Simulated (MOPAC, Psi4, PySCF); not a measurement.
Intermolecular potential of CH3Cl ··· CF4 (SMILES CCl and FC(F)(F)F). Monomers: optimised at B3LYP-D3(BJ) (def2-TZVP), held rigid. Orientation: lowest of the rigid-body minima from ten starts at GFN2-xTB. The monomers approach along the line of their centres of mass (distance R); nothing else relaxes.

- RKS-B3LYP/6-31G* = restricted B3LYP/6-31G*, spherical d, no counterpoise correction (PySCF)
- PM7, restricted, heats of formation (MOPAC)
- AM1, restricted, heats of formation (MOPAC)
- SAPT0/jun-cc-pVDZ, frozen core (Psi4)

Interaction energies in kcal/mol; the last columns give the difference from SAPT0:

```
R / Å  RKS-B3LYP/6-31G*    PM7    AM1  SAPT0/jun-cc-pVDZ  RKS-B3LYP/6-31G* − SAPT0/jun-cc-pVDZ  PM7 − SAPT0/jun-cc-pVDZ  AM1 − SAPT0/jun-cc-pVDZ
-----  ----------------  -----  -----  -----------------  ------------------------------------  -----------------------  -----------------------
2.97               7.42  -1.87  10.40               7.91                                 -0.50                    -9.78                     2.48
3.21               1.75  -4.16   3.57               2.42                                 -0.67                    -6.58                     1.15
3.35               0.24  -4.32   1.96               0.90                                 -0.66                    -5.22                     1.05
3.57              -0.73  -3.86   0.84              -0.24                                 -0.49                    -3.62                     1.08
3.76              -0.88  -3.24   0.43              -0.60                                 -0.28                    -2.64                     1.03
3.99              -0.72  -2.54   0.17              -0.69                                 -0.03                    -1.85                     0.86
4.26              -0.44  -1.91   0.02              -0.61                                  0.17                    -1.30                     0.64
4.59              -0.21  -1.32  -0.05              -0.46                                  0.25                    -0.86                     0.42
5.08              -0.07  -0.72  -0.06              -0.28                                  0.21                    -0.44                     0.22
5.78              -0.02  -0.32  -0.04              -0.13                                  0.11                    -0.18                     0.10
6.78              -0.01  -0.12  -0.01              -0.05                                  0.05                    -0.06                     0.04
8.10               0.00  -0.04  -0.01              -0.02                                  0.02                    -0.02                     0.01
```

RKS-B3LYP/6-31G* is furthest from SAPT0/jun-cc-pVDZ at 3.21 (-0.67 kcal/mol, below); its mean absolute difference over the points is 0.29 kcal/mol.

PM7 is furthest from SAPT0/jun-cc-pVDZ at 2.97 (-9.78 kcal/mol, below); its mean absolute difference over the points is 2.71 kcal/mol.

AM1 is furthest from SAPT0/jun-cc-pVDZ at 2.97 (2.48 kcal/mol, above); its mean absolute difference over the points is 0.76 kcal/mol.
